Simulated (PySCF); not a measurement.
Gas-phase reaction: 2 SiH₂(NH₂)₂ + NH₂OH ⇌ 5 NH₂ + Si₂H₅ + O

Energies from PySCF, thermal terms from the rigid-rotor harmonic-oscillator model, ideal gas at 1 bar. † marks an energy on the PBE0/def2-TZVP geometry and frequencies; other levels use their own. CCSD(T) freezes the core. Open shells (unrestricted): NH₂ (multiplicity 2), Si₂H₅ (multiplicity 2), O (multiplicity 3); the rest are closed-shell singlets. Spin-orbit splitting is ignored; it lowers the true energy and changes the entropy of O. SiH₂(NH₂)₂, Si₂H₅: computed as isolated molecules; such fragments, hydroxides, amides, oligomers or adducts are transient or little studied in the gas. CCSD(T) isn't extrapolated to the basis-set limit.

```
level                ΔH°(298 K), kJ
-------------------  --------------
CCSD(T)/def2-SVP†              1577
CCSD(T)/def2-TZVPP†               …
M06-2X/def2-TZVP†                 …
PBE/def2-SVP                   1743
PBE0/def2-QZVP†                1687
PBE0/def2-TZVP                    …
```

Q: What belongs in the gaps?

A: 
- CCSD(T)/def2-TZVPP†, ΔH°(298 K), kJ: 1679
- M06-2X/def2-TZVP†, ΔH°(298 K), kJ: 1785
- PBE0/def2-TZVP, ΔH°(298 K), kJ: 1682
